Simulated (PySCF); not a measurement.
Gas-phase reaction: 2 H2BNH2 + 2 HBO2 + O2 → 2 B(OH)3 + 2 HBNH

Computed with PySCF and rigid-rotor harmonic-oscillator thermochemistry at 1 bar. † marks an energy on the PBE0/def2-TZVP geometry and frequencies; other levels use their own. 6-31G* has spherical d functions here. Open shells (unrestricted): O2 (multiplicity 3); the rest are closed-shell singlets. B3LYP is the form with VWN-RPA correlation. H2BNH2, HBNH: computed as isolated molecules; such fragments, hydroxides, amides, oligomers or adducts are transient or little studied in the gas.

PBE0/def2-SVP† gives ΔH°(298 K) = -588 kJ.

**Question.** What do B3LYP/6-31G*, LDA/def2-TZVP†, BLYP/def2-TZVP† give?

**Answer.** B3LYP/6-31G*: -508 kJ; LDA/def2-TZVP†: -659 kJ; BLYP/def2-TZVP†: -531 kJ. For scale, ΔH°(298 K) is -588 kJ at this level, -616 kJ at ωB97M-V/def2-TZVP†, and runs from -689 to -498 kJ over the 20 levels computed.
